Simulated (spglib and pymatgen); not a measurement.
Total pair distribution g(r) of the ideal crystal, all pairs weighted alike, broadened by a Gaussian of σ = 0.08 Å:

```json
[
 {"r (Å)": "2.2", "g(r)": "0.00"},
 {"r (Å)": "2.3", "g(r)": "0.16"},
 {"r (Å)": "2.4", "g(r)": "2.06"},
 {"r (Å)": "2.5", "g(r)": "6.05"},
 {"r (Å)": "2.6", "g(r)": "4.27"},
 {"r (Å)": "2.7", "g(r)": "0.81"},
 {"r (Å)": "2.8", "g(r)": "0.73"},
 {"r (Å)": "2.9", "g(r)": "1.27"},
 {"r (Å)": "3.0", "g(r)": "0.67"},
 {"r (Å)": "3.1", "g(r)": "0.70"},
 {"r (Å)": "3.2", "g(r)": "0.99"},
 {"r (Å)": "3.3", "g(r)": "0.91"},
 {"r (Å)": "3.4", "g(r)": "0.28"},
 {"r (Å)": "3.5", "g(r)": "0.03"},
 {"r (Å)": "3.6", "g(r)": "0.11"},
 {"r (Å)": "3.7", "g(r)": "0.53"},
 {"r (Å)": "3.8", "g(r)": "1.27"},
 {"r (Å)": "3.9", "g(r)": "1.86"},
 {"r (Å)": "4.0", "g(r)": "1.45"},
 {"r (Å)": "4.1", "g(r)": "0.37"},
 {"r (Å)": "4.2", "g(r)": "0.07"},
 {"r (Å)": "4.3", "g(r)": "0.32"},
 {"r (Å)": "4.4", "g(r)": "0.55"},
 {"r (Å)": "4.5", "g(r)": "0.52"},
 {"r (Å)": "4.6", "g(r)": "1.08"},
 {"r (Å)": "4.7", "g(r)": "2.36"},
 {"r (Å)": "4.8", "g(r)": "3.10"},
 {"r (Å)": "4.9", "g(r)": "2.38"},
 {"r (Å)": "5.0", "g(r)": "1.02"},
 {"r (Å)": "5.1", "g(r)": "0.29"},
 {"r (Å)": "5.2", "g(r)": "0.23"},
 {"r (Å)": "5.3", "g(r)": "0.62"},
 {"r (Å)": "5.4", "g(r)": "0.90"},
 {"r (Å)": "5.5", "g(r)": "1.27"},
 {"r (Å)": "5.6", "g(r)": "1.01"},
 {"r (Å)": "5.7", "g(r)": "0.54"},
 {"r (Å)": "5.8", "g(r)": "0.49"},
 {"r (Å)": "5.9", "g(r)": "0.18"},
 {"r (Å)": "6.0", "g(r)": "0.21"}
]
```

Question: Which structure gives this pair distribution?
A) TiNi, Pm-3m (No. 221), a = b = c = 2.9881 Å, α = β = γ = 90.00°
B) TiNi, P2₁/m (No. 11), a = 2.8917 Å, b = 3.9670 Å, c = 4.8256 Å, α = γ = 90.00°, β = 105.23°
C) TiNi, P-1 (No. 2), a = 2.7399 Å, b = 4.6904 Å, c = 12.7930 Å, α = 89.99°, β = 89.91°, γ = 85.04°
D) TiNi, I4/mmm (No. 139), a = b = 6.1140 Å, c = 11.4702 Å, α = β = γ = 90.00°

Answer: B, TiNi, P2₁/m (No. 11), a = 2.8917 Å, b = 3.9670 Å, c = 4.8256 Å, α = γ = 90.00°, β = 105.23°

Other candidates: TiNi, DFT-relaxed, Materials Project mp-571; TiNi, DFT-relaxed, Materials Project mp-640189; TiNi, DFT-relaxed, Materials Project mp-1190013.

Structure: Materials Project mp-1048, relaxed with DFT. (spglib and pymatgen; tolerance 0.01 Å.)
